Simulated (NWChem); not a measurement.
System: tetraantimony (Sb4); SMILES [Sb]12[Sb]3[Sb]1[Sb]23

Input file for NWChem:

```
start job
memory heap 200 mb stack 900 mb global 1100 mb
geometry units angstroms noautoz
  Sb     0.872960     1.166230    -0.939340
  Sb    -0.716721    -1.172862    -1.056042
  Sb     1.087650    -0.793644     1.091618
  Sb    -1.243890     0.800276     0.903763
end
basis spherical
  * library def2-svp
end
ecp
  Sb library def2-ecp
end
dft
  xc pbe0
  iterations 150
  mulliken
end
task dft energy
```

Geometry: optimised at PBE0/def2-SVP. def2 effective core potentials on Sb; no spin-orbit coupling.

### Question
Predict the main results of this run. (PBE0/def2-SVP with def2 effective core potentials on Sb.) Quantities: basis functions; energy (Ha); highest occupied level (eV); orbital gap (eV).

### Answer
```
Quantity                      Result
---------------------------  -------
number of basis functions        104
energy (Ha)                  -961.18
highest occupied level (eV)    -6.26
orbital gap (eV)                4.83
```
